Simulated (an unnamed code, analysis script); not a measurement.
# EuCd2P2: magnetic anisotropy by several levels

Which way do the moments of EuCd2P2 point, and how firm is the answer?

Method: PBEsol with U = 6 eV on Eu f (ortho-atomic projectors), PAW set soft_1 (files made for PBE), in the unnamed code.

This account leaves out most program logs.

## Step 1: The starting structure

Symmetry: P-3m1, No. 164, trigonal system. Conventional cell: a = 4.340 Å, b = 4.340 Å, c = 7.133 Å, α = 90.00°, β = 90.00°, γ = 120.00°. Nearest to Eu lie 6 P at 3.06 Å. Nearest to Cd lie 4 P at 2.64 to 2.79 Å. P has 4 Cd at 2.64 to 2.79 Å and 3 Eu at 3.06 Å nearest. Farther neighbours are not listed.

The cell comes from the Materials Project, a database of computed structures, and the real compound, where it exists, may take another one.

## Step 2: Collinear start 1: ferro +

The order that a run ends on hangs on its start, so several orders are typed, some in doubled cells, and the lowest is carried on. The program's own search can turn an unstable start over.

input.yaml

```yaml
crystal:
  lattice:
    - [4.3397285508, 0.0, 0.0]
    - [-2.1698642754, 3.7583151705, 0.0]
    - [0.0, 0.0, 7.13261692]
  atoms:
    - { symbol: Eu, position: [0.0, 0.0, 0.0], spin: 7.0 }
    - { symbol: Cd, position: [0.66666667, 0.33333333, 0.36159118] }
    - { symbol: Cd, position: [0.33333333, 0.66666667, 0.63840882] }
    - { symbol: P, position: [0.66666667, 0.33333333, 0.75297234] }
    - { symbol: P, position: [0.33333333, 0.66666667, 0.24702766] }
magnetization:
  spin_polarized: true
kpoints:
  mp_grid: { grid: [8, 8, 4] }
hamiltonian:
  xc: pbesol
  hubbard:
    projectors: ortho-atomic
    sites: [{ species: Eu, l: f, u_eff: 6.0 }]
  pseudopotentials: { kind: paw, paw: { folder: soft_1 }, xc_functional: pbe }
scf:
  occupations: { method: fermi_dirac, width: 0.05 }
  max_iter: 120
  convergence: { dr2_threshold: 1.0e-08 }
output:
  write_density: true
  write_potential: true
  elf: true
  volumetric_format: npy
```

Command:

```bash
dft run input.yaml --threads 2 --pin off --max-ram 5632MiB --backend cpu --events-out ev --progress --plain --runs-dir out
```

It took 36 s on 2 threads of Arm Neoverse V1, shared host; peak memory 0.58 GiB; 66 s of CPU time.

It ends ferromagnetic, with 6.88 μB on the largest site.

## Step 3: Collinear start 2: antiferro q=(0,1/2,0) +-

The density is converged from the given moments; the state reached depends on that start.

input.yaml, the sections that differ from step 2:

```yaml
crystal:
  lattice:
    - [4.3397285508, 0.0, 0.0]
    - [-4.3397285508, 7.516630341, 0.0]
    - [0.0, 0.0, 7.13261692]
  atoms:
    - { symbol: Eu, position: [0.0, 0.0, 0.0], spin: 7.0 }
    - { symbol: Eu, position: [0.0, 0.5, 0.0], spin: -7.0 }
    - { symbol: Cd, position: [0.66666667, 0.166666665, 0.36159118] }
    - { symbol: Cd, position: [0.66666667, 0.666666665, 0.36159118] }
    - { symbol: Cd, position: [0.33333333, 0.333333335, 0.63840882] }
    - { symbol: Cd, position: [0.33333333, 0.833333335, 0.63840882] }
    - { symbol: P, position: [0.66666667, 0.166666665, 0.75297234] }
    - { symbol: P, position: [0.66666667, 0.666666665, 0.75297234] }
    - { symbol: P, position: [0.33333333, 0.333333335, 0.24702766] }
    - { symbol: P, position: [0.33333333, 0.833333335, 0.24702766] }
kpoints:
  mp_grid: { grid: [8, 4, 4] }
# magnetization, hamiltonian, scf: as in step 2
# output: removed
```

Run time: 3.8 min. Hardware: 2 threads; peak memory 1.6 GiB; 7.5 min of CPU time.

It ends antiferromagnetic, with 6.88 μB on the largest site.

## Step 4: The collinear states

```tsv
typed order	atoms	final state	energy (meV/atom)	largest moment (μB)
ferro +	5	ferromagnetic	0.00	6.88
antiferro q=(0,1/2,0) +-	10	antiferromagnetic	0.64	6.88
```

The session goes on from the lowest state with moments found, typed ferro +.

Spin moment in the atom's sphere by atom:

```tsv
atom	spin moment in the atom's sphere (μB)
Eu1	6.88
Cd2	0.00
Cd3	0.00
P4	-0.03
P5	-0.03
```

Tables count atoms from 1; parts of the log count from 0.

The folder named start holds the saved collinear state.

## Step 5: Moments along [001], mesh 5×5×3

Spin–orbit coupling ties the moments to the lattice. One self-consistent run is made for each direction, alike in all else, and the energies are subtracted.

input.yaml

```yaml
crystal:
  lattice:
    - [4.3397285508, 0.0, 0.0]
    - [-2.1698642754, 3.7583151705, 0.0]
    - [0.0, 0.0, 7.13261692]
  atoms:
    - { symbol: Eu, position: [0.0, 0.0, 0.0], spin: 6.88, spin_axis: [0.0, 0.0, 1.0] }
    - { symbol: Cd, position: [0.66666667, 0.33333333, 0.36159118] }
    - { symbol: Cd, position: [0.33333333, 0.66666667, 0.63840882] }
    - { symbol: P, position: [0.66666667, 0.33333333, 0.75297234] }
    - { symbol: P, position: [0.33333333, 0.66666667, 0.24702766] }
kpoints:
  mp_grid: { grid: [5, 5, 3] }
hamiltonian:
  xc: pbesol
  hubbard:
    projectors: ortho-atomic
    sites: [{ species: Eu, l: f, u_eff: 6.0 }]
  pseudopotentials: { kind: paw_fr, paw: { folder: soft_1 }, xc_functional: pbe }
scf:
  occupations: { method: fermi_dirac, width: 0.05 }
  max_iter: 120
  convergence: { dr2_threshold: 1.0e-08 }
basis:
  ecutwfc: 420.0
magnetization:
  noncollinear: true
  spin_orbit: true
output:
  hubbard: { sites: [{ species: Eu, l: f }] }
```

It took 62 s on 2 threads; peak memory 0.94 GiB; 2.1 min of CPU time.

It ends ferromagnetic, with 6.84 μB on the largest site. The orbital moment of Eu no. 1 has a size of 0.0066 μB.

Orbital moment of the d or f shell by atom:

```tsv
atom	x (μB)	y (μB)	z (μB)	size
Eu1	0.0000	0.0000	0.0066	0.0066
```

## Step 6: Moments along [100], mesh 5×5×3

Changes to input.yaml since step 5:

```diff
@@ -6,3 +6,3 @@
   atoms:
-    - { symbol: Eu, position: [0.0, 0.0, 0.0], spin: 6.88, spin_axis: [0.0, 0.0, 1.0] }
+    - { symbol: Eu, position: [0.0, 0.0, 0.0], spin: 6.88, spin_axis: [1.0, 0.0, 0.0] }
     - { symbol: Cd, position: [0.66666667, 0.33333333, 0.36159118] }
```

Wall time 93 s (2 threads); peak memory 1.1 GiB.

It ends ferromagnetic, with 6.84 μB on the largest site, -0.0303 meV from the first direction. The orbital moment of Eu no. 1 has a size of 0.0077 μB.

## Step 7: Moments along [120], mesh 5×5×3

Changes to input.yaml since step 6:

```diff
@@ -6,3 +6,3 @@
   atoms:
-    - { symbol: Eu, position: [0.0, 0.0, 0.0], spin: 6.88, spin_axis: [1.0, 0.0, 0.0] }
+    - { symbol: Eu, position: [0.0, 0.0, 0.0], spin: 6.88, spin_axis: [0.0, 1.0, 0.0] }
     - { symbol: Cd, position: [0.66666667, 0.33333333, 0.36159118] }
```

The job ended after 95 s (2 threads; peak memory 1.1 GiB).

It ends ferromagnetic, with 6.84 μB on the largest site, -0.0303 meV from the first direction. The orbital moment of Eu no. 1 has a size of 0.0077 μB.

## Step 8: Moments along [001], mesh 7×7×4

The anisotropy is a small difference of large sums over k, so the mesh is changed to 7×7×4.

Changes to input.yaml since step 7:

```diff
@@ -6,3 +6,3 @@
   atoms:
-    - { symbol: Eu, position: [0.0, 0.0, 0.0], spin: 6.88, spin_axis: [0.0, 1.0, 0.0] }
+    - { symbol: Eu, position: [0.0, 0.0, 0.0], spin: 6.88, spin_axis: [0.0, 0.0, 1.0] }
     - { symbol: Cd, position: [0.66666667, 0.33333333, 0.36159118] }
@@ -12,3 +12,3 @@
 kpoints:
-  mp_grid: { grid: [5, 5, 3] }
+  mp_grid: { grid: [7, 7, 4] }
 hamiltonian:
```

The job ended after 1.8 min (2 threads; peak memory 1.2 GiB).

It ends ferromagnetic, with 6.84 μB on the largest site. The orbital moment of Eu no. 1 has a size of 0.0065 μB.

## Step 9: Force theorem on 7×7×4

The force theorem adds spin–orbit coupling to the states of one collinear run, with charge and longitudinal magnetisation frozen, and gives all directions at once.

input.yaml

```yaml
crystal:
  lattice:
    - [4.3397285508, 0.0, 0.0]
    - [-2.1698642754, 3.7583151705, 0.0]
    - [0.0, 0.0, 7.13261692]
  atoms:
    - { symbol: Eu, position: [0.0, 0.0, 0.0], spin: 6.88 }
    - { symbol: Cd, position: [0.66666667, 0.33333333, 0.36159118] }
    - { symbol: Cd, position: [0.33333333, 0.66666667, 0.63840882] }
    - { symbol: P, position: [0.66666667, 0.33333333, 0.75297234] }
    - { symbol: P, position: [0.33333333, 0.66666667, 0.24702766] }
magnetization:
  spin_polarized: true
kpoints:
  mp_grid: { grid: [7, 7, 4] }
hamiltonian:
  xc: pbesol
  hubbard:
    projectors: ortho-atomic
    sites: [{ species: Eu, l: f, u_eff: 6.0 }]
  pseudopotentials: { kind: paw, paw: { folder: soft_1 }, xc_functional: pbe }
scf:
  occupations: { method: fermi_dirac, width: 0.05 }
  max_iter: 120
  convergence: { dr2_threshold: 1.0e-08 }
basis:
  ecutwfc: 420.0
output:
  eigenstates:
    nscf_kmesh: { grid: [7, 7, 4] }
    top_band: c61
    magnetocrystalline_anisotropy:
      directions:
        - [0.0, 0.0, 1.0]
        - [1.0, 0.0, 0.0]
        - [0.0, 1.0, 0.0]
        - [0.707107, 0.0, 0.707107]
checkpoint:
  read: start
```

The job ended after 1.8 min (2 threads; peak memory 0.67 GiB).

magnetocrystalline_anisotropy.tsv:

```text
# direction_x	direction_y	direction_z	energy_mev	energy_tetrahedra_mev	beyond_first_order_mev	atom_0_mev	atom_1_mev	atom_2_mev	atom_3_mev	atom_4_mev	orbital_0_along_direction_mub	orbital_1_along_direction_mub	orbital_2_along_direction_mub	orbital_3_along_direction_mub	orbital_4_along_direction_mub
# format = dft-magnetocrystalline-anisotropy/3
# nscf_kmesh_grid = 7 7 4
# nscf_kmesh_shift = 0 0 0
# n_bands = 95
# occupation_method = fermi_dirac
# smearing_width_ev = 0.05
# xc_rung = gga
# a1_ang = 4.33973 0 0
# a2_ang = -2.16986 3.75832 0
# a3_ang = 0 0 7.13262
# atom = 0 Eu 0 0 0
# atom = 1 Cd 0.666667 0.333333 0.361591
# atom = 2 Cd 0.333333 0.666667 0.638409
# atom = 3 P 0.666667 0.333333 0.752972
# atom = 4 P 0.333333 0.666667 0.247028
# kernel_functional = own
# kernel_scale = 1.02197
# goldstone_residual = 0.0195946
# bands_end_over_fermi_ev = 27.9765
# easy_direction_run = 1
# easy_direction_tetrahedra = 1
0	0	1	0	0	0.101745	0	0	0	0	0	-0.00556841	9.18036e-05	9.18036e-05	-0.000262694	-0.000262694
1	0	0	-0.0296919	-0.0303226	0.100346	-0.000774328	-0.0077589	-0.0077589	-0.00342194	-0.00342194	-0.00466168	3.44551e-05	3.44551e-05	-0.000383657	-0.000383657
0	1	0	-0.0296799	-0.0303094	0.100342	-0.000745541	-0.00775974	-0.00775974	-0.00342248	-0.00342248	-0.00466135	3.44518e-05	3.44518e-05	-0.00038367	-0.00038367
0.707107	0	0.707107	-0.0134492	-0.0137458	0.100001	0.000968806	-0.00361155	-0.00361155	-0.00165689	-0.00165689	-0.00510602	6.37437e-05	6.37437e-05	-0.000322665	-0.000322665
```

The spin–orbit runs not shown (4) differ from those above in the direction alone.

## Step 10: Levels side by side

Directions (Cartesian, up to a sign that does not matter): [001] = (0, 0, 1); [100] = (1, 0, 0); [120] = (0, 1, 0); 45 degrees from [001] = (0.707, 0, 0.707).

Energies by direction:

```tsv
method	basis	mesh	smearing (eV)	E [001] (meV/cell)	E [100] (meV/cell)	E [120] (meV/cell)	E 45 degrees from [001] (meV/cell)	cost of the runs that converged (core minutes)
self-consistent	PAW set soft_1	5x5x3	0.05	0	-0.0303	-0.0303	-0.0135	13.08
self-consistent	PAW set soft_1	7x7x4	0.05	0	-0.0392	-0.0392	-0.0181	30
force theorem	PAW set soft_1	7x7x4	0.05	0	-0.0297	-0.0297	-0.0134	3.465
```

Atoms are numbered from 1 in the order of the input (the log counts from 0); those that repeat these sizes, with either sign, are left out. Spin and orbital moments of the d and f shells:

```tsv
method	basis	mesh	direction	atom	shell spin along it (μB)	orbital moment along it (μB)
self-consistent	PAW set soft_1	5x5x3	[001]	Eu no. 1	6.899	0.0066
self-consistent	PAW set soft_1	5x5x3	[100]	Eu no. 1	6.899	0.0077
self-consistent	PAW set soft_1	5x5x3	[120]	Eu no. 1	6.899	0.0077
self-consistent	PAW set soft_1	5x5x3	45 degrees from [001]	Eu no. 1	6.899	0.0071
self-consistent	PAW set soft_1	7x7x4	[001]	Eu no. 1	6.898	0.0065
self-consistent	PAW set soft_1	7x7x4	[100]	Eu no. 1	6.898	0.0075
self-consistent	PAW set soft_1	7x7x4	[120]	Eu no. 1	6.898	0.0075
self-consistent	PAW set soft_1	7x7x4	45 degrees from [001]	Eu no. 1	6.898	0.007
```

## Step 11: Results

| Quantity | Value |
| --- | --- |
| easy direction among those tried, spin–orbit part | [100] and [120] (alike) |
| hardest less easiest direction, mesh 7x7x4 | 0.0392 meV a cell of 5 atoms |
| orbital moment of Eu no. 1 along its axis, moments [100] | 0.0075 μB |

**Reading.** The easy direction among those tried is [100] and [120], by 0.0392 meV a cell against the hardest one tried, on the mesh 7x7x4. All levels agree on the spin–orbit part's easy direction. E([100]) − E([001]) runs from -0.0392 to -0.0297 meV over the levels, while their cost spans 3.5 to 30 core minutes. On the mesh 7x7x4 the force theorem gives 0.0297 meV for E([001]) − E([100]) where self-consistent runs give 0.0392, at 0.12 times their cost. The size of the anisotropy is not settled between the levels. The program marks its force-theorem result as in doubt. On Eu no. 1 the orbital moment's part along the typed axis, for moments [100], is parallel to the spin, 0.11 % of it. Under a U each direction can settle in its own orbital filling, and a small difference of fillings would enter these energies unseen. Only a few collinear orders of small cells were compared at the start, and the real order can be another. Magnetic dipole terms are not in these energies. Point dipoles of the size of the site spins, for a spherical sample, add -0.12 meV for «[100]», -0.12 meV for «[120]» and -0.059 meV for «45 degrees from [001]» against «[001]», which leaves the lowest direction as it is.

[Logs and program files are shortened in this print: banners, set-up blocks, solver, clock and traceback lines can be left out without a mark of their own.]

[Logs are printed without paths, hosts, clocks, repeated set-up lines and the standing remarks that a program may print on its own settings, such as how far it seeks lower states.]

[Hosts, paths, dates, database ids (printed as entryN), source tags and the programs' standing remarks are cut or masked in the printed files.]
